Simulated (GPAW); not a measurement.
**Variants of one calculation on EuO (Fm-3m, 2 atoms in the cell)**

```yaml
crystal:
  lattice:
    - [0.00000, 2.54156, 2.54156]
    - [2.54156, 0.00000, 2.54156]
    - [2.54156, 2.54156, 0.00000]
  atoms:
    - { symbol: Eu, position: [0.00000, 0.00000, 0.00000], spin: 7.0 }
    - { symbol: O, position: [0.50000, 0.50000, 0.50000] }
```
(The spins are starting values, not results.)

Base run A: GPAW 25.7.0 with PBE, GPAW PAW datasets PBE (gpaw-data 1.0.1), self-consistent single point.

Its settings: spinpol = true; mode = pw; ecut = 950 eV; xc = PBE; kpts = 8 8 8; mesh shift (steps) = 0 0 0; occupations.name = methfessel-paxton; occupations.width = 0.1 eV; occupations.order = 0; nbands = -10; symmetry.symmorphic = false; symmetry.tolerance = 0.0005; maxiter = 120.

The starting cell comes from a database of computed structures (which also holds hypothetical and non-ambient phases and stackings), without a prior relaxation at this level. Spin-orbit coupling is off. With one magnetic atom in the cell only a parallel order is possible. With U or open f shells several self-consistent states can exist. The f electrons are in the valence without U or exact exchange, which can misplace them near the Fermi level. Spin-orbit terms, which matter for f shells, are left out.

ΔF is the free energy per atom less that of run A. 

Runs:
- B: kpts: 8 8 8 → 12 12 12; occupations.width: 0.1 eV → 0.3 eV
- C: kpts: 8 8 8 → 9 9 9
- D: parallel starting moments (1.75 0 μB)
- E: nbands: -10 → -1
- F: occupations.width: 0.1 eV → 0.2 eV
- G: convergence.density: default → 1e-07 e/electron; convergence.energy: default → 5e-07 eV/electron; convergence.eigenstates: default → 4e-14
- H: eigensolver: default → {name: cg, niter: 2}
- I: mixer.beta: default → 0.05; mixer.nmaxold: default → 8
- J: mixer.method: default → difference; mixer.beta_m: default → 0.2; mixer.nmaxold_m: default → 3

```json
[
 {"run": "A", "ΔF (meV/atom)": "0.00", "size of the net moment (μB/atom)": "3.48", "k-points": "29"},
 {"run": "B", "ΔF (meV/atom)": "-13.6", "size of the net moment (μB/atom)": "3.46", "k-points": "72"},
 {"run": "C", "ΔF (meV/atom)": "-0.02", "size of the net moment (μB/atom)": "3.48", "k-points": "35"},
 {"run": "D", "ΔF (meV/atom)": "0.00", "size of the net moment (μB/atom)": "3.48", "k-points": "29"},
 {"run": "E", "ΔF (meV/atom)": "0.00", "size of the net moment (μB/atom)": "3.48", "k-points": "29"},
 {"run": "F", "ΔF (meV/atom)": "-4.6", "size of the net moment (μB/atom)": "3.47", "k-points": "29"},
 {"run": "G", "ΔF (meV/atom)": "0.00", "size of the net moment (μB/atom)": "3.48", "k-points": "29"},
 {"run": "H", "ΔF (meV/atom)": "0.00", "size of the net moment (μB/atom)": "3.48", "k-points": "29"},
 {"run": "I", "ΔF (meV/atom)": "0.00", "size of the net moment (μB/atom)": "3.48", "k-points": "29"},
 {"run": "J", "ΔF (meV/atom)": "0.00", "size of the net moment (μB/atom)": "3.48", "k-points": "29"}
]
```

Run B against A: The free energy goes down by 13.6 meV/atom and the size of the net moment hardly changes (3.48 to 3.46 μB/atom).

Run F against A: The free energy drops by 4.6 meV/atom and the size of the net moment moves little (3.48 to 3.47 μB/atom).

Run D against A: The free energy is nearly the same (within 1 meV/atom) and the size of the net moment stays at 3.48 μB/atom.
